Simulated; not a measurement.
The crystal is SnSe2 (1T monolayer).

The cell holds 3 atoms: 1 Sn and 2 Se. Cell: a = 3.829 Å, b = 3.829 Å, c = 29.600 Å, α = 90.0°, β = 90.0°, γ = 120.0°. Vacuum lies along c.

```xyz
3
Lattice="3.8291 0.0000 0.0000 -1.9146 3.3161 0.0000 0.0000 0.0000 29.6000" Properties=species:S:1:pos:R:3
Sn    0.0000    0.0000   14.8000
Se    0.0000    2.2107   16.3981
Se    1.9146    1.1054   13.2019
```

The structure was relaxed with PBE-D3(BJ). The runs that relaxed it are not among those shown.

Gaps computed with an electronic-structure code without a self-energy: PBE 0.77 eV and HSE06 1.41 eV.

What gap should G0W0 on PBE give (6×6×1 mesh, 554 empty bands, screening to 75 eV, PAW set soft_1 files)?

About 1.71 eV: on its mesh the run moves the gap from 0.79 eV by +0.93 eV, and the mesh misses the edges by 0.01 eV. Among the scalar-relativistic levels given, HSE06 is nearest (−0.30 eV). Bands and cutoff are finite, so the gap is not at the basis limit. The miss can reach some tenths of an eV and take either sign; the mesh is an error of its own. The mesh in the plane is coarse for a sheet; gap and any exciton binding can still move on denser ones. The many-body steps are scalar-relativistic: spin-orbit coupling is not in them.

Wall times in the study that this comes from, which may hold more runs than are used here (SnSe2, 3 atoms, k-mesh 6×6×1, cutoff 420 eV), all on 4 threads of Arm Neoverse N1, shared host:

| run | level | empty bands | screening cutoff | frequencies | wall time |
| --- | --- | --- | --- | --- | --- |
| SCF and bands | PBE | – | – | – | 6.6 s |
| G0W0 | PBE | 554 | 75 eV | contour deformation | 7.7 min |
| SCF and bands | HSE06 | – | – | – | 2.5 min |

[Paths, hosts, dates, memory and timing lines, banners, echoed tables and standing remarks are left out of the program output.]

[Logs are printed without paths, hosts, clocks, repeated set-up lines and the standing remarks that a program may print on its own settings, such as how far it seeks lower states.]

[Runs of the session that timed out or met a known fault of the program may be left out.]

[Cells called generated may have been cut or substituted from an entry of the Crystallography Open Database or the Materials Project.]

[Hosts, paths, dates, database ids (printed as entryN), source tags and the programs' standing remarks are cut or masked in the printed files.]
